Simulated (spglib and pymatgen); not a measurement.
**K(Ti3Se4)4: one structure**

This cell was written in a non-standard basis with a shifted origin.

```
K(Ti3Se4)4
1.0
   -5.36917   -10.94278     1.18491
    7.14282    -0.55421     7.73141
    9.19103    16.77385     6.72008
K Se Ti
1 16 12
Cartesian
 10.52101   6.23962  10.56839
 13.16340  12.62854  12.83587
  2.65733   1.32837   3.58019
  8.13465   3.95356  11.40135
 -4.63337 -10.53787   1.75440
  6.36427   9.21244   8.37008
  5.87270   0.76230  11.01009
  5.88428   7.01552   5.13715
 11.35678   9.65208  12.94028
  3.91187   3.94335   5.93073
  8.33351  12.28184   7.54324
  0.39537  -1.86289   3.18892
  8.01491   6.01793   8.26822
  5.56568   0.75161   5.86213
  4.61815  -1.85268   8.65955
  2.32010  -0.94975   6.19269
  6.20992   3.04042   8.39759
  7.93331   1.85717   9.94475
  4.81553  -1.69222   6.11077
  5.39005   0.57010   8.40715
  2.37350  -2.98110   7.80304
 13.22394  10.57168  14.43162
  6.26664   5.06273  10.03529
  2.26338  -2.97206   4.55499
  9.08367  14.72567   7.29459
  6.15653   5.07177   6.78723
  7.73953  -0.32071  12.37693
  3.13997   1.52057   6.18313
 11.63994   7.73863  14.61014
```

Task: Find the space group, the conventional cell and the occupied Wyckoff positions.

Result: Triclinic, point group -1, Pearson symbol aP29; the primitive cell holds 29 atoms. Sites, in one of the equivalent choices of origin:

Space group P-1 (No. 2); a = 7.199 Å, b = 9.906 Å, c = 10.540 Å, α = 61.98°, β = 70.03°, γ = 90.00°

```tsv
atom	site	symmetry	x	y	z
K	1a	-1	0.0000	0.0000	0.0000
Ti	2i	1	0.3094	0.3573	0.1335
Ti	2i	1	0.8076	0.3575	0.1331
Ti	2i	1	0.1190	0.1327	0.5089
Ti	2i	1	0.6221	0.1337	0.5096
Ti	2i	1	0.1986	0.5095	0.3566
Ti	2i	1	0.3057	0.4912	0.6416
Se	2i	1	0.7218	0.0478	0.3053
Se	2i	1	0.2231	0.0480	0.3034
Se	2i	1	0.4494	0.6965	0.3513
Se	2i	1	0.0510	0.3053	0.6467
Se	2i	1	0.1499	0.3530	0.9520
Se	2i	1	0.3515	0.6482	0.0478
Se	2i	1	0.4584	0.3324	0.3339
Se	2i	1	0.0413	0.6661	0.6671
```

Coordinates from mp-1224082 of the Materials Project (computed, not measured). (spglib and pymatgen; tolerance 0.01 Å.)
